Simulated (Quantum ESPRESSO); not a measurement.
Field gradients of MgO from a PBE PAW density (pw.x of a modified build of Quantum ESPRESSO, JTH datasets) with the all-electron reconstruction of Petrilli and co-workers. The input of pw.x:

```
&CONTROL
  calculation = 'scf'
  prefix = 'x'
  pseudo_dir = './pseudo'
  outdir = './out'
  tprnfor = .true.
/
&SYSTEM
  ibrav = 0
  nat = 4
  ntyp = 2
  ecutwfc = 45
  ecutrho = 180
  occupations = 'fixed'
  nbnd = 20
/
&ELECTRONS
  conv_thr = 1e-11
/
ATOMIC_SPECIES
Mg 24.305 Mg.GGA_PBE-JTH.UPF
O 15.999 O.GGA_PBE-JTH.UPF
CELL_PARAMETERS angstrom
    3.468948251983     0.000000000000     0.000000000000
   -1.734474125992     3.004197310631     0.000000000000
    0.000000000000     0.000000000000     4.219820400000
ATOMIC_POSITIONS crystal
Mg     0.666667000000     0.333333000000     0.750000000000
Mg     0.333333666667     0.666666333333     0.250000000000
O      0.666667000000     0.333333000000     0.250000000000
O      0.333333666667     0.666666333333     0.750000000000
K_POINTS automatic
7 7 6 0 0 0
```
The cell was made here from a computed Materials Project entry: strained by +1 % along the unique axis and by -0.5 % across it, atoms relaxed (PBE without dispersion, pw.x of Quantum ESPRESSO, symmetry kept). The parent is MgO in P6₃/mmc; whether this form has been observed was not checked. Stability against distortions was not tested.

Vzz is the sum of three terms, each taken along its main axis: the smooth valence density, the ions (nucleus and frozen core) with the augmentation charges of all other spheres, and the all-electron minus smooth density in the atom's own sphere. The split hangs on the datasets.  Cores are frozen. Against all-electron runs on small test molecules, this scheme's |Vzz| missed by −2 to +6 % on O. Mg had no test against all-electron runs.

```csv
site,smooth valence density,ions and other spheres,own sphere,Vzz (a.u.)
"Mg (atoms 1, 2)",-0.041,0.042,[?],[?]
"O (atoms 3, 4)",-0.057,0.044,[?],[?]
```

### Question
Complete the blanks.

### Answer

- Mg (atoms 1, 2), own sphere: 0.024
- Mg (atoms 1, 2), Vzz (a.u.): 0.024
- O (atoms 3, 4), own sphere: -0.035
- O (atoms 3, 4), Vzz (a.u.): -0.047
